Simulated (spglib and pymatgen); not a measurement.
A powder of Nb2(AlGa)3 is tetragonal.

Simulated powder pattern, Cu Kα1, λ = 1.54056 Å (kinematic, ideal powder, no thermal factors, no anomalous dispersion; the 18 strongest lines at most, above 1 %, up to 2θ = 90°):

```
2θ (°)  I/Imax (%)
------  ----------
10.27          4.9
23.33          1.7
25.55           27
31.34          1.7
34.87          1.3
39.28          8.7
39.43          100
41.96           21
47.71           29
54.89          6.4
58.82          2.6
63.45          4.1
65.38           22
69.77          8.8
74.95           14
79.01          2.2
83.21           22
84.87           10
```

Task: Index the lines and give the lattice centring and cell parameters.

Result: Centring P, a = b = 3.8094 Å, c = 8.6061 Å, α = β = γ = 90.00°. Lines: 10.27° (001), 23.33° (100), 25.55° (101), 31.34° (102), 34.87° (111), 39.28° (103), 39.43° (112), 41.96° (004), 47.71° (200), 54.89° (211), 58.82° (105), 63.45° (213), 65.38° (204), 69.77° (220), 74.95° (116), 79.01° (215), 83.21° (312), 84.87° (224). The structure behind the pattern has space group P-4m2 (No. 115); the lines alone need not fix it.

Coordinates from mp-1220675 of the Materials Project (computed, not measured). Analysis: spglib and pymatgen, 0.01 Å.
